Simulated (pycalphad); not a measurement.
Computed with pycalphad from the COST 507 light-alloy database (1999), at 1 atm. These are 1990s assessments: newer ones move some temperatures and phases. Kinetics are ignored, which matters at the lower temperatures.

Molar enthalpy of Ti-0.98Ta (at.%) in equilibrium (SER reference):

```csv
T (°C),H (kJ/mol),phases
2577,112.13,LIQUID
2457,106.58,LIQUID
2337,101.03,LIQUID
2217,95.48,LIQUID
2097,89.93,LIQUID
1977,84.39,LIQUID
1857,78.84,LIQUID
1737,73.30,LIQUID
1697,71.45,LIQUID
1657,55.45,BCC_A2
1617,53.96,BCC_A2
1497,49.63,BCC_A2
1377,45.51,BCC_A2
1257,41.56,BCC_A2
1137,37.77,BCC_A2
1017,34.10,BCC_A2
897,30.54,BCC_A2
777,22.48,HCP_A3
657,18.56,HCP_A3
537,14.76,HCP_A3
417,11.10,HCP_A3
297,7.57,HCP_A3 + BCC_A2
```

Cooling from 1697 °C to 1657 °C, across the freezing range, releases 16.0 kJ/mol, or 325 J/g. The slope is 46 J/(mol K) in the liquid and 37 J/(mol K) just below the solidus, where it includes any heat of precipitation. Liquidus 1681 °C, solidus 1676 °C. Changes were sought between steps of 40 K, so a narrower field can be missed.

BCC_A2 is bcc; HCP_A3 is hcp.
